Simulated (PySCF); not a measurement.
Gas-phase reaction: B2H6 + 4 Cl ⇌ 2 BCl2 + 6 H

Computed with PySCF (xtb for GFN2) and rigid-rotor harmonic-oscillator thermochemistry at 1 bar. † marks an energy on the PBE0/def2-TZVP geometry and frequencies; other levels use their own. MP2 and CCSD(T) freeze the core. 6-31G* has spherical d functions here. Open shells (unrestricted): Cl (multiplicity 2, electronic degeneracy 6), BCl2 (multiplicity 2), H (multiplicity 2); the rest are closed-shell singlets. GFN2 has no spin-polarisation term. Spin-orbit splitting is ignored; it lowers the true energy and changes the entropy of Cl. B3LYP is the form with VWN-RPA correlation. MP2 isn't extrapolated to the basis-set limit; its ΔH°(298 K) is 592.0 kJ in def2-SVP and 608.0 kJ in def2-TZVPP. CCSD(T) isn't extrapolated to the basis-set limit; its ΔH°(298 K) is 703.6 kJ in def2-SVP and 735.9 kJ in def2-TZVPP. The harmonic model lacks anharmonicity and excited electronic states, which grow with temperature; levels with a mode under 35 cm⁻¹ are left out.

```json
[
 {"level": "B3LYP/6-31G*", "ΔE electronic, kJ": "894", "ΔH°(298 K), kJ": "774", "ΔS°(298 K), J/K": "325", "ΔG°(800 K), kJ": "496"},
 {"level": "B3LYP/def2-TZVP†", "ΔE electronic, kJ": "865", "ΔH°(298 K), kJ": "747", "ΔS°(298 K), J/K": "323", "ΔG°(800 K), kJ": "470"},
 {"level": "CCSD(T)/def2-SVP†", "ΔE electronic, kJ": "821", "ΔH°(298 K), kJ": "704", "ΔS°(298 K), J/K": "323", "ΔG°(800 K), kJ": "427"},
 {"level": "CCSD(T)/def2-TZVPP†", "ΔE electronic, kJ": "854", "ΔH°(298 K), kJ": "736", "ΔS°(298 K), J/K": "323", "ΔG°(800 K), kJ": "459"},
 {"level": "GFN2-xTB", "ΔE electronic, kJ": "1196", "ΔH°(298 K), kJ": "1087", "ΔS°(298 K), J/K": "324", "ΔG°(800 K), kJ": "810"},
 {"level": "HF/def2-TZVP†", "ΔE electronic, kJ": "718", "ΔH°(298 K), kJ": "600", "ΔS°(298 K), J/K": "323", "ΔG°(800 K), kJ": "323"},
 {"level": "MP2/def2-TZVPP†", "ΔE electronic, kJ": "726", "ΔH°(298 K), kJ": "608", "ΔS°(298 K), J/K": "323", "ΔG°(800 K), kJ": "331"},
 {"level": "PBE/def2-TZVP†", "ΔE electronic, kJ": "724", "ΔH°(298 K), kJ": "606", "ΔS°(298 K), J/K": "323", "ΔG°(800 K), kJ": "329"},
 {"level": "PBE0/def2-QZVP†", "ΔE electronic, kJ": "772", "ΔH°(298 K), kJ": "654", "ΔS°(298 K), J/K": "323", "ΔG°(800 K), kJ": "377"},
 {"level": "PBE0/def2-SVP†", "ΔE electronic, kJ": "747", "ΔH°(298 K), kJ": "629", "ΔS°(298 K), J/K": "323", "ΔG°(800 K), kJ": "352"}
]
```
ΔH° is lowest at HF/def2-TZVP† and highest at GFN2-xTB. No reference value is set beside these.
